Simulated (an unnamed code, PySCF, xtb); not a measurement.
Bonds broken one at a time in the series Al Br-NH2. Gas-phase values, no solvent. Strings in code marks are SMILES.

Quantity: homolytic bond dissociation enthalpy at 298 K (no spin–orbit term), in eV. Thermal and zero-point terms are GFN2-xTB rigid-rotor harmonic values (xtb).

Level 1: frozen-core MP2/cc-pVTZ // PBE0-D3(BJ)/def2-TZVP (unnamed code)
Level 2: PBE/6-31G* // PBE0-D3(BJ)/def2-TZVP (PySCF)
Level 3: HF/3-21G // PBE0-D3(BJ)/def2-TZVP (PySCF)
Level 4: HF/6-31G* // PBE0-D3(BJ)/def2-TZVP (PySCF)

| species | level 1 | level 2 | level 3 | level 4 |
|---|---|---|---|---|
| N–Al bond of `[NH2][Al]([NH2])[Br]`, giving `[NH2]` and `[NH2][Al][Br]` | 4.74 | 4.26 | 3.68 | 3.25 |
| Br–Al bond of `[Br][Al]([Br])[Br]`, giving `[Br]` and `[Br][Al][Br]` | 4.50 | 4.15 | 2.77 | 3.24 |
| N–Al bond of `[NH2][Al]([NH2])[NH2]`, giving `[NH2]` and `[NH2][Al][NH2]` | 4.71 | 4.27 | 3.70 | 3.25 |
| Al–Br bond of `[NH2][Al]([NH2])[Br]`, giving `[Br]` and `[NH2][Al][NH2]` | 4.79 | 4.53 | 3.28 | 3.67 |
| Al–Br bond of `[NH2][Al]([Br])[Br]`, giving `[Br]` and `[NH2][Al][Br]` | 4.64 | 4.33 | 3.00 | 3.44 |
| N–Al bond of `[NH2][Al]([Br])[Br]`, giving `[Br][Al][Br]` and `[NH2]` | 4.76 | 4.28 | 3.71 | 3.25 |
